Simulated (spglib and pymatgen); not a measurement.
Space group P6₃/mcm (No. 193); a = 8.3453 Å, b = 8.3453 Å, c = 5.5418 Å, α = 90.00°, β = 90.00°, γ = 120.00°

```csv
atom,site,symmetry,x,y,z
Zr,4d,3.2,0.3333,0.6667,0.0000
Zr,6g,m2m,0.2389,0.2389,0.7500
Al,6g,m2m,0.3930,0.3930,0.2500
```

Compute the powder pattern for Ag Kα radiation (λ = 0.560885 Å).

Simulated powder pattern, Ag Kα, λ = 0.560885 Å (kinematic, ideal powder, no thermal factors, no anomalous dispersion; the 30 strongest lines at most, above 1 %, up to 2θ = 30°):

```json
[
 {"2θ (°)": "7.71", "d (Å)": "4.173", "I/Imax (%)": "8.4", "hkl": "(1 1 -2 0)"},
 {"2θ (°)": "8.90", "d (Å)": "3.614", "I/Imax (%)": "26", "hkl": "(2 0 -2 0)"},
 {"2θ (°)": "9.65", "d (Å)": "3.333", "I/Imax (%)": "25", "hkl": "(1 1 -2 1)"},
 {"2θ (°)": "11.62", "d (Å)": "2.771", "I/Imax (%)": "6.6", "hkl": "(0002)"},
 {"2θ (°)": "11.79", "d (Å)": "2.732", "I/Imax (%)": "51", "hkl": "(2 1 -3 0)"},
 {"2θ (°)": "12.45", "d (Å)": "2.587", "I/Imax (%)": "36", "hkl": "(1 0 -1 2)"},
 {"2θ (°)": "13.14", "d (Å)": "2.450", "I/Imax (%)": "100", "hkl": "(2 1 -3 1)"},
 {"2θ (°)": "13.37", "d (Å)": "2.409", "I/Imax (%)": "38", "hkl": "(3 0 -3 0)"},
 {"2θ (°)": "13.96", "d (Å)": "2.308", "I/Imax (%)": "73", "hkl": "(1 1 -2 2)"},
 {"2θ (°)": "17.86", "d (Å)": "1.807", "I/Imax (%)": "5.0", "hkl": "(4 0 -4 0)"},
 {"2θ (°)": "19.37", "d (Å)": "1.667", "I/Imax (%)": "28", "hkl": "(2 2 -4 2)"},
 {"2θ (°)": "19.48", "d (Å)": "1.658", "I/Imax (%)": "5.2", "hkl": "(3 2 -5 0)"},
 {"2θ (°)": "19.89", "d (Å)": "1.624", "I/Imax (%)": "11", "hkl": "(3 1 -4 2)"},
 {"2θ (°)": "20.34", "d (Å)": "1.588", "I/Imax (%)": "16", "hkl": "(3 2 -5 1)"},
 {"2θ (°)": "20.49", "d (Å)": "1.577", "I/Imax (%)": "24", "hkl": "(4 1 -5 0)"},
 {"2θ (°)": "21.12", "d (Å)": "1.530", "I/Imax (%)": "26", "hkl": "(2 1 -3 3)"},
 {"2θ (°)": "21.36", "d (Å)": "1.513", "I/Imax (%)": "28", "hkl": "(4 0 -4 2)"},
 {"2θ (°)": "23.36", "d (Å)": "1.385", "I/Imax (%)": "9.1", "hkl": "(0004)"},
 {"2θ (°)": "23.70", "d (Å)": "1.366", "I/Imax (%)": "8.1", "hkl": "(4 2 -6 0)"},
 {"2θ (°)": "24.00", "d (Å)": "1.349", "I/Imax (%)": "10", "hkl": "(3 3 -6 1)"},
 {"2θ (°)": "25.28", "d (Å)": "1.282", "I/Imax (%)": "15", "hkl": "(5 0 -5 2)"},
 {"2θ (°)": "25.64", "d (Å)": "1.264", "I/Imax (%)": "6.3", "hkl": "(5 1 -6 1)"},
 {"2θ (°)": "26.08", "d (Å)": "1.243", "I/Imax (%)": "12", "hkl": "(3 3 -6 2)"},
 {"2θ (°)": "26.24", "d (Å)": "1.236", "I/Imax (%)": "10", "hkl": "(2 1 -3 4)"},
 {"2θ (°)": "26.27", "d (Å)": "1.234", "I/Imax (%)": "7.3", "hkl": "(3 2 -5 3)"},
 {"2θ (°)": "27.01", "d (Å)": "1.201", "I/Imax (%)": "9.8", "hkl": "(3 0 -3 4)"},
 {"2θ (°)": "28.67", "d (Å)": "1.133", "I/Imax (%)": "6.8", "hkl": "(5 2 -7 1)"},
 {"2θ (°)": "29.24", "d (Å)": "1.111", "I/Imax (%)": "5.5", "hkl": "(3 3 -6 3)"},
 {"2θ (°)": "29.41", "d (Å)": "1.105", "I/Imax (%)": "6.4", "hkl": "(6 0 -6 2)"},
 {"2θ (°)": "29.48", "d (Å)": "1.102", "I/Imax (%)": "5.6", "hkl": "(6 1 -7 0)"}
]
```

Structure: Materials Project mp-2044, relaxed with DFT. Worked out with spglib and pymatgen to 0.01 Å.
